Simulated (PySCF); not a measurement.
Gas-phase reaction: 3 H2 + C2H2 (acetylene) = 2 CH4

Energies from PySCF, thermal terms from the rigid-rotor harmonic-oscillator model, ideal gas at 1 bar. Table values come from the NASA 1993 polynomials. † marks an energy on the PBE0/def2-TZVP geometry and frequencies. CCSD(T) freezes the core. All species are closed-shell singlets. B3LYP is the form with VWN-RPA correlation. CCSD(T) isn't extrapolated to the basis-set limit.

B3LYP/def2-TZVP† gives ΔH°(298 K) = -381.7 kJ.

### Question
What does CCSD(T)/def2-SVP† give, and where does the table lie?

### Answer
CCSD(T)/def2-SVP†: -398.9 kJ. Table: -377.4 kJ.
